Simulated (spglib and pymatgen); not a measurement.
La$_{2}$NiO$_{4}$ in I4/mmm

Space group I4/mmm (No. 139); a = 3.924 Å, b = 3.924 Å, c = 12.520 Å, α = 90.00°, β = 90.00°, γ = 90.00°

```
atom  site  symmetry       x       y       z
----  ----  --------  ------  ------  ------
La      4e       4mm  0.0000  0.0000  0.3635
Ni      2a     4/mmm  0.0000  0.0000  0.0000
O       4e       4mm  0.0000  0.0000  0.1790
O       4c      mmm.  0.0000  0.5000  0.0000
```

In the conventional cell, repeated periodically, the La atom at (0.0000, 0.0000, 0.3635) of the first cell is removed; no atom relaxes.

Problem. Give the symmetry of the changed crystal and its independent sites.

Solution. Tetragonal, point group 4mm (order 8, from 16), Pearson symbol tP13. Sites in one of the equivalent settings:

Space group P4mm (No. 99); a = b = 3.924 Å, c = 12.520 Å, α = β = γ = 90.00°

```csv
atom,site,symmetry,x,y,z
La,1b,4mm,0.5000,0.5000,0.1365
Ni,1a,4mm,0.0000,0.0000,0.0000
O,1a,4mm,0.0000,0.0000,0.1790
O,1b,4mm,0.5000,0.5000,0.3210
O,2c,2mm.,0.0000,0.5000,0.0000
La,1b,4mm,0.5000,0.5000,0.8635
La,1a,4mm,0.0000,0.0000,0.6365
Ni,1b,4mm,0.5000,0.5000,0.5000
O,1b,4mm,0.5000,0.5000,0.6790
O,1a,4mm,0.0000,0.0000,0.8210
O,2c,2mm.,0.0000,0.5000,0.5000
```

The structure is the DFT-relaxed one (GGA, GGA+U or r2SCAN) of Materials Project entry mp-21326. Analysis: spglib and pymatgen, 0.01 Å.
